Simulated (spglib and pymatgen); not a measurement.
Simulated powder pattern, Cu Kα, λ = 1.54184 Å (kinematic, ideal powder, no thermal factors, no anomalous dispersion; the 14 strongest lines at most, above 1 %, up to 2θ = 90°):

```csv
2θ (°),I/Imax (%)
30.81,100
36.63,44
44.13,15
46.40,7.1
48.60,19
50.72,23
58.65,17
60.52,11
62.36,6.4
69.45,18
72.87,5.5
79.53,7.7
82.81,5.5
89.29,7.8
```

Task: Which structure gives this pattern?
A. Sr(FeSb3)4, Im-3 (No. 204), a = b = c = 9.1785 Å, α = β = γ = 90.00°
B. Ba(FeSb3)4, Im-3 (No. 204), a = b = c = 9.2470 Å, α = β = γ = 90.00°
C. Pr(FeSb3)4, Im-3 (No. 204), a = b = c = 9.1401 Å, α = β = γ = 90.00°
D. Sr2FeN2, P-1 (No. 2), a = 6.5518 Å, b = 8.6672 Å, c = 8.8904 Å, α = 90.13°, β = 109.55°, γ = 102.26°

Result: A, Sr(FeSb3)4, Im-3 (No. 204), a = b = c = 9.1785 Å, α = β = γ = 90.00°

Other candidates: Sr2FeN2, DFT-relaxed, Materials Project mp-28771; Pr(FeSb3)4, DFT-relaxed, Materials Project mp-1188509; Ba(FeSb3)4, DFT-relaxed, Materials Project mp-1189647.

Coordinates from mp-1188542 of the Materials Project (computed, not measured). Worked out with spglib and pymatgen to 0.01 Å.
